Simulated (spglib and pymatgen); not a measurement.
**Cs₂TaHgF₆ in Fm-3m**

Space group Fm-3m (No. 225); a = 10.070 Å, b = 10.070 Å, c = 10.070 Å, α = 90.00°, β = 90.00°, γ = 90.00°

```csv
atom,site,symmetry,x,y,z
Cs,8c,-43m,0.2500,0.2500,0.2500
Ta,4a,m-3m,0.0000,0.0000,0.0000
Hg,4b,m-3m,0.5000,0.5000,0.5000
F,24e,4m.m,0.0000,0.0000,0.1985
```

Do the factor-group analysis of the Γ-point phonons.

Point group m-3m, 10 atoms in the primitive cell, 30 modes. Γ = A1g + Eg + T1g + 2T2g + 5T1u + T2u. Acoustic: T1u. IR active: 4T1u. Raman active: A1g + Eg + 2T2g. Silent: T1g + T2u. (Labels as in phonopy's character tables, standard setting.)

Coordinates from mp-1112610 of the Materials Project (computed, not measured). (spglib and pymatgen; tolerance 0.01 Å.)
